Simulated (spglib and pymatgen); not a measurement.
```cif
data_Hf10Ni30
_chemical_formula_sum 'Hf10 Ni30'
_space_group_name_H-M_alt 'P63/mmc'
_space_group_IT_number 194
_space_group_name_Hall '-P 6c 2c'
_cell_length_a 5.22006
_cell_length_b 5.22006
_cell_length_c 21.19139
_cell_angle_alpha 90.000
_cell_angle_beta 90.000
_cell_angle_gamma 120.000
loop_
_atom_site_label
_atom_site_type_symbol
_atom_site_symmetry_multiplicity
_atom_site_Wyckoff_symbol
_atom_site_fract_x
_atom_site_fract_y
_atom_site_fract_z
_atom_site_occupancy
Hf1 Hf 4 f 0.66667 0.33333 0.04612 1
Hf2 Hf 4 f 0.33333 0.66667 0.15104 1
Hf3 Hf 2 b 0.00000 0.00000 0.25000 1
Ni1 Ni 12 k 0.33518 0.16759 0.14951 1
Ni2 Ni 6 h 0.51118 0.02236 0.25000 1
Ni3 Ni 12 k 0.15577 0.31155 0.05123 1
```

Question: List the strongest reflections for neutron radiation (λ = 1.5401 Å).

Answer: Simulated powder pattern, neutron, λ = 1.5401 Å (kinematic, ideal powder, no thermal factors, coherent scattering alone; the 30 strongest lines at most, above 1 %, up to 2θ = 90°):

| 2θ (°) | d (Å) | I/Imax (%) | hkl |
|---|---|---|---|
| 21.34 | 4.158 | 1.4 | (1 0 -1 2) |
| 39.84 | 2.260 | 5.3 | (2 0 -2 0) |
| 40.07 | 2.248 | 8.0 | (2 0 -2 1) |
| 40.77 | 2.211 | 22 | (2 0 -2 2) |
| 41.92 | 2.153 | 6.9 | (2 0 -2 3) |
| 42.62 | 2.119 | 39 | (0 0 0 10) |
| 43.48 | 2.079 | 20 | (2 0 -2 4) |
| 45.42 | 1.994 | 100 | (2 0 -2 5) |
| 47.72 | 1.904 | 17 | (2 0 -2 6) |
| 50.32 | 1.811 | 5.1 | (2 0 -2 7) |
| 53.21 | 1.719 | 14 | (2 0 -2 8) |
| 56.36 | 1.631 | 4.9 | (2 0 -2 9) |
| 58.15 | 1.585 | 2.9 | (2 1 -3 5) |
| 59.75 | 1.546 | 5.3 | (2 0 -2 10) |
| 63.00 | 1.474 | 1.7 | (3 0 -3 3) |
| 63.36 | 1.466 | 3.5 | (2 0 -2 11) |
| 67.20 | 1.392 | 9.8 | (2 0 -2 12) |
| 71.24 | 1.322 | 2.8 | (2 0 -2 13) |
| 72.32 | 1.305 | 49 | (2 2 -4 0) |
| 75.51 | 1.258 | 9.1 | (2 0 -2 14) |
| 80.00 | 1.198 | 43 | (2 0 -2 15) |
| 84.73 | 1.143 | 7.4 | (2 0 -2 16) |
| 85.90 | 1.130 | 1.8 | (4 0 -4 0) |
| 86.05 | 1.129 | 2.8 | (4 0 -4 1) |
| 86.51 | 1.124 | 6.7 | (4 0 -4 2) |
| 87.26 | 1.116 | 2.1 | (4 0 -4 3) |
| 87.73 | 1.111 | 79 | (2 2 -4 10) |
| 88.32 | 1.105 | 7.1 | (4 0 -4 4) |
| 89.69 | 1.092 | 37 | (4 0 -4 5) |
| 89.73 | 1.092 | 2.2 | (2 0 -2 17) |

Structure: Materials Project mp-12174, relaxed with DFT. Worked out with spglib and pymatgen to 0.01 Å.
